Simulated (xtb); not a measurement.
C₂H₃O₂ (SMILES O=CC=[OH+]), charge +1, singlet, at a GFN2-xTB geometry. Base run: GFN2-xTB in xtb.

Geometry (Å):
```xyz
7

C     -0.0440     0.6954     0.0094
C     -0.0646    -0.8300    -0.0279
O      0.9549     1.4062     0.0936
H     -1.0215     1.2041    -0.0439
O     -1.0946    -1.4173    -0.0939
H      0.9297    -1.3080     0.0123
H      1.8609     1.0000     0.1451
```
Charge +1, spin multiplicity 1.
All else is at xtb's defaults.
Base energy -13.36293 Eh.

Variants of this job, named by their change:

```json
[
 {"change": "base", "ΔE vs base (kJ/mol)": "0.00", "HOMO-LUMO gap (eV)": "1.03", "SCF cycles": "11"},
 {"change": "acc = 30", "ΔE vs base (kJ/mol)": "0.00", "HOMO-LUMO gap (eV)": "1.03", "SCF cycles": "8"},
 {"change": "etemp = 1000", "ΔE vs base (kJ/mol)": "-0.08", "HOMO-LUMO gap (eV)": "1.04", "SCF cycles": "11"},
 {"change": "acc = 0.1", "ΔE vs base (kJ/mol)": "0.00", "HOMO-LUMO gap (eV)": "1.03", "SCF cycles": "13"},
 {"change": "etemp = 5000", "ΔE vs base (kJ/mol)": "[?]", "HOMO-LUMO gap (eV)": "[?]", "SCF cycles": "11"},
 {"change": "gbsa = methanol", "ΔE vs base (kJ/mol)": "[?]", "HOMO-LUMO gap (eV)": "[?]", "SCF cycles": "10"},
 {"change": "file = coord", "ΔE vs base (kJ/mol)": "0.00", "HOMO-LUMO gap (eV)": "1.03", "SCF cycles": "11"}
]
```

Q: Some entries are withheld; supply them.

A: 
- etemp = 5000, ΔE vs base (kJ/mol): -33.2
- etemp = 5000, HOMO-LUMO gap (eV): 1.50
- gbsa = methanol, ΔE vs base (kJ/mol): -298.6
- gbsa = methanol, HOMO-LUMO gap (eV): 1.32

ALPB and GBSA are two models with their own fitted parameters for each solvent, which aren't always the measured dielectric constant.
